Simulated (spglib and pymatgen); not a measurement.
Film: TmPO4, I4₁/amd, origin choice 1 (No. 141), a = b = 6.7876 Å, c = 5.9504 Å, α = β = γ = 90.00°.

Substrate: MgO, Fm-3m (No. 225), a = b = c = 4.1940 Å, α = β = γ = 90.00°; face (110).

Q: Find a small coincidence cell for low-index faces of TmPO4 on MgO (110), and its misfit.

A: Several could match; the one computed here: lattice matching after Zur and McGill, cells up to 250 Å², about 3 % in length and 1 % in angle, strain as put on the film; geometry alone, chemistry at the interface ignored.

```
film face  film meshes  substrate meshes  area (Å²)  side 1 (Å)  side 2 (Å)  angle (°)  strain 1 (%)  strain 2 (%)
---------  -----------  ----------------  ---------  ----------  ----------  ---------  ------------  ------------
(001)             none                 –          –           –           –          –             –             –
(100)                3                10      124.4        5.93       20.97       90.0          -0.3          +3.0
(110)                6                14      174.1        5.93       29.36       90.0          -0.3          +1.9
(101)                6                15      186.6        8.90       20.97       90.0          -1.4          +3.0
```

MgO: Coordinates from mp-1265 of the Materials Project (computed, not measured).

The structure is the DFT-relaxed one (GGA, GGA+U or r2SCAN) of Materials Project entry mp-5884. (spglib and pymatgen; tolerance 0.01 Å.)
